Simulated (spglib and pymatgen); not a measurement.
## Ca3BCNCl2: a form to analyse

Space group Pnma (No. 62); a = 13.9030 Å, b = 3.8512 Å, c = 11.2365 Å, α = β = γ = 90.00°

| atom | site | symmetry | x | y | z |
|---|---|---|---|---|---|
| Ca | 4c | .m. | 0.1368 | 0.2500 | 0.5682 |
| Ca | 4c | .m. | 0.1867 | 0.2500 | 0.2006 |
| Ca | 4c | .m. | 0.3959 | 0.2500 | 0.3621 |
| B | 4c | .m. | 0.2435 | 0.2500 | 0.8972 |
| C | 4c | .m. | 0.2064 | 0.2500 | 0.7773 |
| N | 4c | .m. | 0.2700 | 0.2500 | 0.0141 |
| Cl | 4c | .m. | 0.0534 | 0.7500 | 0.1060 |
| Cl | 4c | .m. | 0.0119 | 0.2500 | 0.3600 |

Primitive lattice vectors (Å):
```
13.9030   0.0000   0.0000
 0.0000   3.8512   0.0000
 0.0000   0.0000  11.2365
```

Question: Compute the reciprocal basis b1, b2, b3 (a_i·b_j = 2π δ_ij).

Answer: rows in 1/Å:
```
0.4519  0.0000  0.0000
0.0000  1.6315  0.0000
0.0000  0.0000  0.5592
```

Zone volume 0.4123 Å⁻³.

Question: Reduce the Γ-centred 2×6×2 Monkhorst–Pack mesh by symmetry and time reversal: how many points are left?

Answer: 16 of 24.

Structure: Materials Project mp-649453, relaxed with DFT. (spglib and pymatgen; tolerance 0.01 Å.)
